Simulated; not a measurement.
# 2H-TaOS bilayer (2H stacking) in a perpendicular field, part 2 of 2

What dipole does a perpendicular field induce in the 2H-TaOS bilayer (2H stacking)? A positive field points along +c.

Plane-wave DFT, r2SCAN-D4, built-in PAW.

So far. Step 7 (Atoms held, field 0.25 V/Å): The dipole is 0.112 e·Å, 0.116 e·Å from its value without field. Step 8 (Single point, field -0.25 V/Å): The dipole is -0.119 e·Å, -0.116 e·Å from its value without field.

### 9. Response, atoms held (continued)

Electrons, planar mean, per unit field. Table of induced electron density by z:

```csv
z (Å),induced electron density (e/Å³ per V/Å)
4.5,1.7e-6
5.0,6.6e-6
5.5,2.5e-5
6.0,9.1e-5
6.5,3.1e-4
7.0,9.3e-4
7.5,0.00229
8.0,0.00360
8.5,0.00207
9.0,0.00121
9.5,3.6e-4
10.0,-0.00113
10.5,0.00139
11.0,1.1e-4
11.5,-2.0e-4
12.0,1.8e-4
12.5,4.5e-5
13.0,-7.8e-7
13.5,-1.0e-5
14.0,6.9e-6
14.5,-8.2e-5
15.0,2.1e-4
15.5,-2.9e-4
16.0,-7.3e-4
16.5,-5.4e-4
17.0,-0.00122
17.5,-0.00175
18.0,-0.00364
18.5,-0.00215
19.0,-7.6e-4
19.5,-2.2e-4
20.0,-5.7e-5
20.5,-1.4e-5
21.0,-3.5e-6
21.5,-8.5e-7
22.0,-2.0e-7
```

By hand: between -0.03 and 0.03 V/Å the dipole changes by 0.02779 e·Å, a slope of 0.4631 e·Å²/V. A perfect conductor of thickness t has p = ε₀AEt, so t = 180.95 × 0.4631 / 8.499 = 9.86 Å (e/ε₀ = 180.95 V·Å, A in Å²).

The induced dipole is that of a conductor 9.86 Å thick.

### 10. Varying the input: scf.n_extra_bands = 32 and accuracy = "high"

This step: plane-wave DFT, r2SCAN-D4, built-in PAW.

A run with a changed input: it repeats the earlier run at 0.03 V/Å with scf.n_extra_bands to 32 and accuracy to high.

Input file input.yaml:

```yaml
crystal:
  lattice:
    - [3.1326718186, 0.0, 0.0]
    - [-1.5663359093, 2.7129733766, 0.0]
    - [0.0, 0.0, 26.3629695551]
  atoms:
    - { symbol: S, position: [0.3333333333, 0.6666666667, 0.341387945], spin: 0.01 }
    - { symbol: Ta, position: [0.0, 0.0, 0.4042539617], spin: 0.23 }
    - { symbol: O, position: [0.3333333333, 0.6666666667, 0.4445173259], spin: 0.09 }
    - { symbol: S, position: [0.0, 0.0, 0.5554113816], spin: 0.01 }
    - { symbol: Ta, position: [0.3333333333, 0.6666666667, 0.6182107089], spin: 0.23 }
    - { symbol: O, position: [0.0, 0.0, 0.658612055], spin: 0.09 }
magnetization:
  spin_polarized: true
kpoints:
  mp_grid: { grid: [18, 18, 1] }
  band_path:
    path: [[0, 0, 0], [0.5, 0, 0], [0.33333333, 0.33333333, 0], [0, 0, 0]]
    npoints: 16
hamiltonian:
  xc: r2scan
  dispersion: d4
scf:
  occupations: { method: fermi_dirac, width: 0.05 }
  convergence: { dr2_threshold: 1.0e-10 }
  n_extra_bands: 32
efield:
  axis: 3
  dipole_correction: true
  ramp_position: 0.97
  ramp_width: 0.06
  amplitude: 0.03
output:
  write_potential: true
  write_density: true
  volumetric_format: npy
accuracy: high
```

Started as:

```
dft run input.yaml --threads 4 --pin off --max-ram 12288MiB --backend cpu --events-out ev --progress --plain --runs-dir out
```

Run time: 1.9 min. Hardware: 4 threads of Intel Xeon Platinum 8488C (Sapphire Rapids), shared host; peak memory 2.2 GiB.

This step gave:

| Property | Result |
| --- | --- |
| energy at zero smearing | -22843.3173 eV |
| total moment | 1.523 μB |
| site moments | 0.008196, 0.2351, 0.09004, 0.009734, 0.2374, 0.09010 μB |
| dipole along the normal | 0.01053 e·Å |

Deep bands are left out, so band numbers here count from the lowest band kept and differ from the log's. Electronic bands along the path, in eV, zero at the Fermi level; # counts the bands kept:

```csv
point,up #11,up #12,up #13,up #14,down #11,down #12,down #13,down #14
Γ,-1.79,-1.79,0.62,0.96,-1.58,-1.58,1.62,1.89
halfway,-2.24,-2.23,-0.61,-0.50,-2.09,-2.08,0.34,0.45
M,-2.20,-2.17,-1.08,-0.95,-2.13,-2.09,-0.05,0.09
halfway,-2.58,-2.56,-0.77,-0.72,-2.48,-2.45,0.24,0.30
K,-2.67,-2.66,-0.70,-0.68,-2.57,-2.57,0.41,0.41
halfway,-2.34,-2.18,-0.74,-0.67,-2.21,-2.07,0.22,0.29
Γ,-1.79,-1.79,0.62,0.96,-1.58,-1.58,1.62,1.89
```

```csv
quantity,this run,earlier run,difference
dipole along the normal (e·Å),0.01053,0.01052,1.0e-5
total moment (μB),1.523,1.523,-4.8e-7
```

Nothing in the table moves by 0.01 in its unit (for the dipole 0.5 % and 5e-5 e·Å). The run took 39 SCF cycles against 35.

Of the bands kept, 3 cross the Fermi level on this path, both spins counted.

### 11. The same run with other settings: basis.xc_grid = 1

Another changed input: it repeats the earlier run at 0.03 V/Å with basis.xc_grid to 1.

input.yaml, as its differences from that of step 10:

```diff
@@ -25,3 +25,2 @@
   convergence: { dr2_threshold: 1.0e-10 }
-  n_extra_bands: 32
 efield:
@@ -36,2 +35,3 @@
   volumetric_format: npy
-accuracy: high
+basis:
+  xc_grid: 1
```

Run time: 62 s. Hardware: 4 threads; peak memory 1.2 GiB.

Numbers from this step:

| Item | Value |
| --- | --- |
| site moments | 0.008241, 0.2352, 0.08997, 0.009793, 0.2374, 0.09002 μB |
| dipole along the normal | 0.01051 e·Å |

Deep bands are left out, so band numbers here count from the lowest band kept and differ from the log's. The electronic bands at the labelled points (eV, zero at the Fermi level; # counts the bands kept):

```csv
point,up #11,up #12,up #13,up #14,down #11,down #12,down #13,down #14
Γ,-1.79,-1.79,0.62,0.96,-1.58,-1.58,1.62,1.89
halfway,-2.24,-2.23,-0.61,-0.50,-2.10,-2.08,0.34,0.45
M,-2.20,-2.17,-1.08,-0.95,-2.13,-2.09,-0.05,0.09
halfway,-2.58,-2.56,-0.77,-0.72,-2.48,-2.45,0.24,0.30
K,-2.67,-2.66,-0.70,-0.68,-2.57,-2.57,0.41,0.41
halfway,-2.34,-2.18,-0.74,-0.67,-2.21,-2.07,0.22,0.29
Γ,-1.79,-1.79,0.62,0.96,-1.58,-1.58,1.62,1.89
```

```csv
quantity,this run,earlier run,difference
dipole along the normal (e·Å),0.01051,0.01052,-1.1e-5
total moment (μB),1.523,1.523,1.6e-4
```

Nothing in the table moves by 0.01 in its unit (for the dipole 0.5 % and 5e-5 e·Å). The run took 36 SCF cycles against 35.

Of the bands kept, 3 cross the Fermi level on this path, both spins counted.

### 12. What came out

```json
{"gap without field": "none", "work function, upper face": "5.73 eV", "step between the vacuum levels": "0.0716 eV", "equivalent conductor thickness, atoms held": "9.86 Å"}
```

In words: The induced dipole equals that of a perfect conductor 9.86 Å thick, while the outer atoms lie 8.36 Å apart. The two faces differ: the vacuum level above lies 0.07 eV higher than the one below. There is no gap over 0.03 eV, with or without the field. For an open d or f shell that can be the fault of a semilocal functional without a Hubbard term. The magnetic order is the one reached from the typed start; other orders were not compared. Spin-orbit coupling is left out, which matters for the bands of elements this heavy.

[Logs are printed without paths, hosts, clocks, repeated set-up lines and the standing remarks that a program may print on its own settings, such as how far it seeks lower states.]

[Hosts, paths, dates, database ids (printed as entryN), source tags and the programs' standing remarks are cut or masked in the printed files.]

[Maps of the electrostatic potential energy from the program leave out the sawtooth potential of an applied field or a dipole correction, so their vacuum need not be flat; planar profiles and work functions include it.]
